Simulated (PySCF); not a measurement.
Gas-phase reaction: GeH₄ + 2 Cl → GeCl₂ + 4 H

Computed with PySCF and rigid-rotor harmonic-oscillator thermochemistry at 1 bar. † marks an energy on the PBE0/def2-TZVP geometry and frequencies; other levels use their own. CCSD(T) freezes the core. 6-31G* has spherical d functions here. Open shells (unrestricted): Cl (multiplicity 2, electronic degeneracy 6), H (multiplicity 2); the rest are closed-shell singlets. Spin-orbit splitting is ignored; it lowers the true energy and changes the entropy of Cl. B3LYP is the form with VWN-RPA correlation. Ge: all electrons, no relativistic terms. CCSD(T) isn't extrapolated to the basis-set limit; its ΔH°(298 K) is 419.6 kJ in def2-SVP and 409.3 kJ in def2-TZVPP. The harmonic model lacks anharmonicity and excited electronic states, which grow with temperature; levels with a mode under 35 cm⁻¹ are left out.

ΔH° and ΔS° at 298 K: B3LYP/6-31G* 396 kJ, 202 J/K; CCSD(T)/def2-SVP† 420 kJ, 200 J/K; HF/6-31G* 354 kJ, 201 J/K.

Question: With the heat capacities included, give log10 K (1 bar) at 800, 1000, 1400, 1600, 2000 K from B3LYP/6-31G*, CCSD(T)/def2-SVP†, HF/6-31G*.

Answer: 
```csv
T (K),B3LYP/6-31G*,CCSD(T)/def2-SVP†,HF/6-31G*
800,-14.5,-16.2,-11.8
1000,-9.1,-10.4,-6.9
1400,-2.9,-3.8,-1.3
1600,-0.9,-1.8,0.5
2000,1.8,1.1,3.0
```
